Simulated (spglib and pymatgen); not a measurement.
**Cs₂I₄O₁₁: one structure**

This cell was written in a non-standard basis with a shifted origin.

```
CELL_PARAMETERS angstrom
    -13.88689    -4.35691     5.60644
     -4.10725    -8.41160    12.47542
     -5.61755     4.55025    -0.90914
ATOMIC_POSITIONS crystal
  Cs 0.33809 0.86620 0.85245
  Cs 0.71029 0.86620 0.48025
  Cs 0.50476 0.19954 0.35245
  Cs 0.87696 0.19954 0.98025
  I  0.59842 0.53287 0.92545
  I  0.51462 0.86647 0.14845
  I  0.15382 0.72727 0.70365
  I  0.04262 0.33847 0.14765
  I  0.20902 0.67207 0.12045
  I  0.68182 0.19927 0.70285
  I  0.98742 0.39367 0.73085
  I  0.09842 0.53287 0.42545
  O  0.95782 0.29497 0.21435
  O  0.12952 0.44097 0.55515
  O  0.83372 0.41907 0.92805
  O  0.36822 0.88457 0.26945
  O  0.52282 0.86587 0.38675
  O  0.20026 0.19954 0.65695
  O  0.84072 0.53287 0.68315
  O  0.40852 0.48017 0.44835
  O  0.10612 0.64667 0.17985
  O  0.37682 0.69367 0.39975
  O  0.80312 0.58557 0.38775
  O  0.78492 0.78557 0.83085
  O  0.98202 0.77077 0.89355
  O  0.68882 0.19987 0.44935
  O  0.03359 0.86620 0.15695
  O  0.24152 0.14717 0.22965
  O  0.34072 0.53287 0.18315
  O  0.79032 0.28017 0.64165
  O  0.19842 0.37207 0.07275
  O  0.97012 0.91857 0.60645
  O  0.57162 0.18117 0.83845
  O  0.44572 0.62477 0.91735
```

Problem. Determine the space group and list the independent atoms.

Solution. Hexagonal, point group 6, Pearson symbol hP34; the primitive cell holds 34 atoms. Sites, in one of the equivalent choices of origin:

Space group P6₃ (No. 173); a = b = 7.2862 Å, c = 13.7903 Å, α = β = 90.00°, γ = 120.00°

```csv
atom,site,symmetry,x,y,z
Cs,2b,3..,0.6667,0.3333,0.0154
Cs,2b,3..,0.3333,0.6667,0.1432
I,6c,1,0.3336,0.1392,0.3200
I,2a,3..,0.0000,0.0000,0.0702
O,6c,1,0.3330,0.3857,0.3276
O,6c,1,0.3517,0.1138,0.1917
O,2b,3..,0.6667,0.3333,0.3387
O,2a,3..,0.0000,0.0000,0.3125
O,6c,1,0.1608,0.2527,0.0094
```

Coordinates from mp-1196065 of the Materials Project (computed, not measured). By spglib and pymatgen, symprec 0.01 Å.
